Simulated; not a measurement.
Band structure of MgO (P1, 2 atoms in the cell).

```
MgO
1.0
    0.00000     2.09700     2.09700
    2.09700     0.00000     2.09700
    2.09700     2.09700     0.00000
Mg O
1 1
Cartesian
 -0.00779   0.00303   0.01075
  2.10479   2.09397   2.08625
```

Computed with PBE, PAW files (plane waves).

Settings: kpoints.mp_grid.grid = 11 11 11; hamiltonian.xc = pbe; hamiltonian.pseudopotentials = {kind: paw} (the program's default PAW files); scf.occupations.method = fixed; kpoints.band_path.npoints = 8.

The starting cell comes from a database of computed structures (which also holds hypothetical and non-ambient phases and stackings), without a prior relaxation at this level. Its atoms were displaced at random from the sites of space group no. 225.

Task: Predict the gap along the standard path and the places of the band edges.

Result: The gap along the path is 4.87 eV, direct at Γ to within 0.01 eV.

Levels in eV from the top of the valence band on the path, bands 5 to 11:
```json
[
 {"point": "Γ", "5": "-17.31", "6": "0.00", "7": "0.00", "8": "0.00", "9": "4.87", "10": "15.89", "11": "15.89"},
 {"point": "X", "5": "-15.74", "6": "-4.10", "7": "-1.36", "8": "-1.35", "9": "9.17", "10": "10.13", "11": "13.24"},
 {"point": "W", "5": "-15.67", "6": "-2.97", "7": "-2.97", "8": "-1.78", "9": "11.74", "10": "11.75", "11": "12.34"},
 {"point": "K", "5": "-15.71", "6": "-3.51", "7": "-2.73", "8": "-1.15", "9": "10.18", "10": "11.92", "11": "12.67"},
 {"point": "L", "5": "-15.96", "6": "-4.66", "7": "-0.66", "8": "-0.66", "9": "8.00", "10": "12.75", "11": "16.49"},
 {"point": "U", "5": "-15.71", "6": "-3.51", "7": "-2.73", "8": "-1.15", "9": "10.18", "10": "11.93", "11": "12.66"}
]
```

Keys are those of the program.
